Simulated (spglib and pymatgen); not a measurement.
## BaCrP2O7: a form to analyse

```
CELL_PARAMETERS angstrom
      5.43988     0.00000     0.00000
     -0.58867     7.53371     0.00000
     -0.13056    -1.77461     7.48391
ATOMIC_POSITIONS crystal
  Ba 0.78920 0.72320 0.06840
  Ba 0.21080 0.27680 0.93160
  Cr 0.80810 0.85330 0.59830
  Cr 0.19190 0.14670 0.40170
  P  0.28180 0.68450 0.39890
  P  0.71820 0.31550 0.60110
  P  0.29920 0.76510 0.78660
  P  0.70080 0.23490 0.21340
  O  0.54260 0.77860 0.39330
  O  0.45740 0.22140 0.60670
  O  0.26780 0.62500 0.59070
  O  0.73220 0.37500 0.40930
  O  0.28370 0.65100 0.92610
  O  0.71630 0.34900 0.07390
  O  0.22380 0.51390 0.25540
  O  0.77620 0.48610 0.74460
  O  0.91600 0.10990 0.19970
  O  0.08400 0.89010 0.80030
  O  0.44830 0.12510 0.20390
  O  0.55170 0.87490 0.79610
  O  0.91710 0.17590 0.59450
  O  0.08290 0.82410 0.40550
```

Task: Convert this structure to an XYZ file.

Result: 
```xyz
22
Lattice="5.4399 0.0000 0.0000 -0.5887 7.5337 0.0000 -0.1306 -1.7746 7.4839" Properties=species:S:1:pos:R:3 pbc="T T T"
Ba     3.8585     5.3270     0.5119
Ba     0.8622     0.4321     6.9720
Cr     3.8155     5.3668     4.4776
Cr     0.9051     0.3923     3.0063
P      1.0779     4.4489     2.9853
P      3.6427     1.3102     4.4986
P      1.0745     4.3681     5.8868
P      3.6461     1.3910     1.5971
O      2.4420     5.1678     2.9434
O      2.2787     0.5913     4.5405
O      1.0118     3.6603     4.4207
O      3.7089     2.0988     3.0632
O      1.0392     3.2610     6.9308
O      3.6815     2.4981     0.5531
O      0.8816     3.4183     1.9114
O      3.8391     2.3408     5.5725
O      4.8922     0.4736     1.4945
O     -0.1715     5.2855     5.9894
O      2.3384     0.5806     1.5260
O      2.3822     5.1785     5.9579
O      4.8077     0.2702     4.4492
O     -0.0871     5.4889     3.0347
```

Coordinates from mp-19110 of the Materials Project (computed, not measured). Worked out with spglib and pymatgen to 0.01 Å.
